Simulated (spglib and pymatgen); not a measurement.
## Ca$_{2}$Ge in Pnma

Space group Pnma (No. 62); a = 7.649 Å, b = 4.851 Å, c = 9.014 Å, α = β = γ = 90.00°

```tsv
atom	site	symmetry	x	y	z
Ca	4c	.m.	0.1544	0.2500	0.5762
Ca	4c	.m.	0.0182	0.2500	0.1783
Ge	4c	.m.	0.2465	0.7500	0.3978
```

In the conventional cell, repeated periodically, the Ca atom at (0.0182, 0.2500, 0.1783) of the first cell is removed; no atom relaxes.

Give the symmetry of the changed crystal and its independent sites.

Monoclinic, point group m (order 2, from 8), Pearson symbol mP11. Geometry alone; nothing is said of energy. Sites in one of the equivalent settings:

Space group Pm (No. 6); a = 7.6486 Å, b = 4.8515 Å, c = 9.0137 Å, α = β = γ = 90.00°

| atom | site | symmetry | x | y | z |
|---|---|---|---|---|---|
| Ca | 1b | m | 0.3456 | 0.5000 | 0.0762 |
| Ca | 1a | m | 0.6544 | 0.0000 | 0.9238 |
| Ca | 1a | m | 0.1544 | 0.0000 | 0.5762 |
| Ca | 1b | m | 0.8456 | 0.5000 | 0.4238 |
| Ca | 1b | m | 0.4818 | 0.5000 | 0.6783 |
| Ca | 1a | m | 0.5182 | 0.0000 | 0.3217 |
| Ca | 1b | m | 0.9818 | 0.5000 | 0.8217 |
| Ge | 1b | m | 0.7465 | 0.5000 | 0.1022 |
| Ge | 1a | m | 0.2535 | 0.0000 | 0.8978 |
| Ge | 1a | m | 0.7535 | 0.0000 | 0.6022 |
| Ge | 1b | m | 0.2465 | 0.5000 | 0.3978 |

Coordinates from mp-304 of the Materials Project (computed, not measured). (spglib and pymatgen; tolerance 0.01 Å.)
